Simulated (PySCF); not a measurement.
Gas-phase reaction: NH2 → N + 2 H

Computed with PySCF and rigid-rotor harmonic-oscillator thermochemistry at 1 bar. Table values come from the NASA 1993 polynomials. † marks an energy on the PBE0/def2-TZVP geometry and frequencies. CCSD(T) freezes the core. Open shells (unrestricted): NH2 (multiplicity 2), N (multiplicity 4), H (multiplicity 2). CCSD(T) isn't extrapolated to the basis-set limit. The table's entry may be an old estimate for NH2 (not checked at source).

CCSD(T)/def2-TZVPP† gives ΔH°(298 K) = 694.6 kJ.

Task: What does CCSD(T)/def2-SVP† give, and where does the table lie?

Result: CCSD(T)/def2-SVP†: 647.1 kJ. Table: 719.5 kJ.
